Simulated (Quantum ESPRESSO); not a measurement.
Input and output of a self-consistent single point for HgTe (F-43m, 2 atoms in the cell) (Quantum ESPRESSO).

Method: PBE, GBRV 1.5 ultrasoft (PBE) pseudopotentials (plane waves; Quantum ESPRESSO 7.5).

The change in words: lattice scaled by 1.03; ecutwfc: 40 Ry → 24 Ry; ecutrho: 200 Ry → 120 Ry. Reference geometry:
```xyz
2
Lattice="0.0000 3.2179 3.2179 3.2179 0.0000 3.2179 3.2179 3.2179 0.0000" Properties=species:S:1:pos:R:3 pbc="T T T"
Hg     0.0000     0.0000     0.0000
Te     1.6090     1.6090     1.6090
```

Reference input (self-consistent single point, DFT, PBE, plane waves, GBRV 1.5 ultrasoft (PBE) pseudopotentials): ecutwfc = 40 Ry; ecutrho = 200 Ry; occupations = smearing; smearing = marzari-vanderbilt; degauss = 0.0073499 Ry; potentials = {Hg: hg_pbe_v1.uspp.F.UPF, Te: te_pbe_v1.uspp.F.UPF}; K_POINTS = automatic 9 9 9 0 0 0; conv_thr = 1e-10 Ry; mixing_beta = 0.4. This run's input differs from it in these lines:

```diff
@@ -12,4 +12,4 @@
    ntyp = 2,
-   ecutwfc = 40,
-   ecutrho = 200,
+   ecutwfc = 24,
+   ecutrho = 120,
    occupations = 'smearing',
@@ -26,5 +26,5 @@
 CELL_PARAMETERS {angstrom}
-   0.00000000     3.21793400     3.21793400
-   3.21793400     0.00000000     3.21793400
-   3.21793400     3.21793400     0.00000000
+   0.00000000     3.31447200     3.31447200
+   3.31447200     0.00000000     3.31447200
+   3.31447200     3.31447200     0.00000000
 ATOMIC_POSITIONS {crystal}
```

Log, with long lists cut:

```
     Self-consistent Calculation

     iteration #  1     ecut=    24.00 Ry     beta= 0.40

     Threshold (ethr) on eigenvalues was too large:
     Diagonalizing with lowered threshold

     total energy              =    -134.28983255 Ry
     estimated scf accuracy    <       0.04780045 Ry

     iteration #  2     ecut=    24.00 Ry     beta= 0.40

     total energy              =    -134.29906393 Ry
     estimated scf accuracy    <       0.00548912 Ry

     iteration #  3     ecut=    24.00 Ry     beta= 0.40

     total energy              =    -134.29925940 Ry
     estimated scf accuracy    <       0.00127299 Ry

   [... 6 blocks of this kind left out ...]

     iteration # 10     ecut=    24.00 Ry     beta= 0.40

     total energy              =    -134.29935553 Ry
     estimated scf accuracy    <          7.0E-10 Ry

     iteration # 11     ecut=    24.00 Ry     beta= 0.40
     End of self-consistent calculation

     the Fermi energy is     5.1471 ev

!    total energy              =    -134.29935553 Ry
     estimated scf accuracy    <          8.5E-12 Ry
     smearing contrib. (-TS)   =       0.00006397 Ry
     internal energy E=F+TS    =    -134.29941950 Ry

     convergence has been achieved in  11 iterations

     Forces acting on atoms (cartesian axes, Ry/au):

     atom    1 type  1   force =     0.00000000    0.00000000    0.00000000
     atom    2 type  2   force =     0.00000000   -0.00000000    0.00000000

     Total force =     0.000000     Total SCF correction =     0.000000

          total   stress  (Ry/bohr**3)                   (kbar)     P=        5.83
   0.00003961   0.00000000  -0.00000000            5.83        0.00       -0.00
   0.00000000   0.00003961  -0.00000000            0.00        5.83       -0.00
  -0.00000000  -0.00000000   0.00003961           -0.00       -0.00        5.83

   JOB DONE.
```

The run converged in 11 iterations. Against the reference run the free energy falls by 45.4 meV/atom and the pressure goes from 4.76 to 0.58 GPa.

The starting cell comes from a database of computed structures (which also holds hypothetical and non-ambient phases and stackings), without a prior relaxation at this level. Its lattice was rescaled by a random factor within 2.5 % of one. For this run, on top of that: lattice scaled by 1.03. The run gives no clean gap (levels at the Fermi energy touch, overlap or are partly filled at this smearing), which alone does not show that the compound is a metal.
